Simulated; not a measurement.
Input and output of a self-consistent single point for KLaMgWO₆ (F-43m, 10 atoms in the cell) (unnamed code).

Level of theory: HSE06 (plane waves, PAW; the unnamed code).

```yaml
crystal:
  lattice:
    - [0.00000, 4.09275, 4.09275]
    - [4.09275, 0.00000, 4.09275]
    - [4.09275, 4.09275, 0.00000]
  atoms:
    - { symbol: K, position: [0.75000, 0.75000, 0.75000] }
    - { symbol: La, position: [0.25000, 0.25000, 0.25000] }
    - { symbol: Mg, position: [0.00000, 0.00000, 0.00000] }
    - { symbol: W, position: [0.50000, 0.50000, 0.50000] }
    - { symbol: O, position: [0.74287, 0.25713, 0.25713] }
    - { symbol: O, position: [0.74287, 0.25713, 0.74287] }
    - { symbol: O, position: [0.25713, 0.74287, 0.74287] }
    - { symbol: O, position: [0.25713, 0.74287, 0.25713] }
    - { symbol: O, position: [0.74287, 0.74287, 0.25713] }
    - { symbol: O, position: [0.25713, 0.25713, 0.74287] }
```

Reference input (self-consistent single point, DFT, HSE06, plane waves, default PAW files): basis.ecutwfc = 420 eV; kpoints.mp_grid.grid = 3 3 3; hamiltonian.xc = hse06; hamiltonian.pseudopotentials = {kind: paw}, with the files named one by one; scf.occupations.method = fixed. This run's input differs from it in these lines:

Input for the unnamed code:
```diff
@@ -20,3 +20,3 @@
   mp_grid:
-    grid: [3, 3, 3]
+    grid: [5, 5, 5]
 hamiltonian:
```

The program printed (abridged):

```
   [... inner SCF lines left out ...]
SCF 1 stopped early in 3 iterations: F = -23511.766832 eV  dr2 = 4.05e-4
Functional: x = pbe(κ = 0.804, μ = 0.2195149727645171) + 0.25 (exact − pbe) at short range (hse, ω = 0.20786987370883472 Å⁻¹), c = pbe(β = 0.06672455060314922); HSE06 as pw.x's `hse` composes it (authors' and Libxc's form: `xc: wpbeh`)
Exchange kernel: α = 0.2500, screened, ω = 0.2079 Å⁻¹, Wigner–Seitz truncation, v(0) = 1046.9207 eV·Å³, q-mesh 5×5×5, nearest image of the exchange supercell L = 28.94 Å, pair-density grid 24×24×24, without the augmentation charges, whose exchange [...]
   [... lines left out ...]
hybrid outer 2: dexx = +2.799e-6 eV, tail = 3.10e-8 eV, Δε = 3.37e-3 eV (about 7.59e-5 eV left of the loop's levels), ΔF = 1.50e-2 eV/Å (tail 1.71e-3)
Exchange kernel: α = 0.2500, screened, ω = 0.2079 Å⁻¹, Wigner–Seitz truncation, v(0) = 1046.9207 eV·Å³, q-mesh 5×5×5, nearest image of the exchange supercell L = 28.94 Å, pair-density grid 24×24×24, without the augmentation charges, whose exchange [...]
SCF 4 converged in 2 iterations: F = -23516.538087 eV  dr2 = 3.44e-10
hybrid outer 3: dexx = +1.173e-9 eV, tail = 8.29e-10 eV, Δε = 4.40e-5 eV (about 9.29e-6 eV left of the loop's levels), ΔF = 7.78e-5 eV/Å (tail 2.54e-4)
the search or the solves at the SCF's close seem to have found levels that the self-consistency loop had missed (the run counts 2) …
hybrid SCF converged: 3 outer / 16 inner (+3 warm-up), last move |dexx| = 1.17e-9 eV, tail = 8.29e-10 eV
Stability not checked (fock_operator)
Free energy (F): -23516.538087 eV
Frozen-core exchange: fock
Internal energy: -23516.538087 eV  (E = F + TS)
E sigma→0 (E₀):  -23516.538087 eV
Fermi energy:    7.224408 eV
--- Forces (eV/Å), atoms counted from 1 ---
   [... lines left out ...]
  atom  10  O     -0.00000000     0.00000000     1.94386083
--- Stress (GPa, compression-positive) ---
      -18.009191       0.000000      -0.000000
       -0.000000     -18.009191       0.000000
       -0.000000       0.000000     -18.009191
  P = ⅓ Tr σ = -18.0092 GPa (-180.092 kbar)
  The stress holds the Pulay correction. Without it, at fixed plane waves, as pw.x and ABINIT print it: P = -18.3924 GPa
```

The run converged, with 19 iterations in all over 4 SCF loops. Against the reference run the free energy goes down by 1.1 meV/atom, the pressure hardly changes (-18.00 to -18.01 GPa), the largest force moves little (1.950 to 1.944 eV/Å) and the gap on the mesh hardly changes (3.710 to 3.702 eV).

The starting cell comes from a database of computed structures (which also holds hypothetical and non-ambient phases and stackings), without a prior relaxation at this level. Its lattice was rescaled by a random factor within 2.5 % of one. Spin-orbit coupling is off. With a pressure of about -18 GPa the cell is away from its equilibrium volume at this level. Forces in this geometry exceed 1 eV/Å. The unnamed code's pressure includes its estimate of the finite-basis (Pulay) stress.

Cost on one core of a shared machine: roughly 7 min.
